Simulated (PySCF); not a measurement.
Gas-phase reaction: NH3 + 5 C2H2 (acetylene) → HCN + 3 C3H4 (allene)

Method: PySCF energies plus ideal-gas RRHO corrections (1 bar). Table values come from the NASA 1993 polynomials. † marks an energy on the PBE0/def2-TZVP geometry and frequencies. All species are closed-shell singlets.

HF/def2-TZVP† gives ΔH°(298 K) = -401.2 kJ.

Task: What does PBE0/def2-QZVP† give, and where does the table lie?

Result: PBE0/def2-QZVP†: -493.7 kJ. Table: -387.3 kJ.
